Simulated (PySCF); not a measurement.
Gas-phase reaction: SnH₂F₂ + H₂ = SnH₂ + 2 HF

Energies from PySCF, thermal terms from the rigid-rotor harmonic-oscillator model, ideal gas at 1 bar. † marks an energy on the PBE0/def2-TZVP geometry and frequencies; other levels use their own. MP2 freezes the core. All species are closed-shell singlets. Sn: scalar-relativistic def2 core potential, no spin-orbit coupling. SnH₂F₂, SnH₂: computed as isolated molecules; such fragments, hydroxides, amides, oligomers or adducts are transient or little studied in the gas. MP2 isn't extrapolated to the basis-set limit; its ΔH°(298 K) is 192.1 kJ in def2-SVP and 172.3 kJ in def2-TZVPP. The harmonic model lacks anharmonicity and excited electronic states, which grow with temperature; levels with a mode under 35 cm⁻¹ are left out.

```tsv
level	ΔE electronic, kJ	ΔH°(298 K), kJ	ΔS°(298 K), J/K	ΔG°(2500 K), kJ
HF/def2-TZVP†	165	173	154	-174
M06-2X/def2-TZVP†	207	214	154	-133
MP2/def2-SVP†	185	192	154	-155
PBE0/def2-TZVP	171	178	154	-169
LDA/def2-TZVP†	192	199	154	-148
```
ΔH° is lowest at HF/def2-TZVP† and highest at M06-2X/def2-TZVP†. No reference value is set beside these.
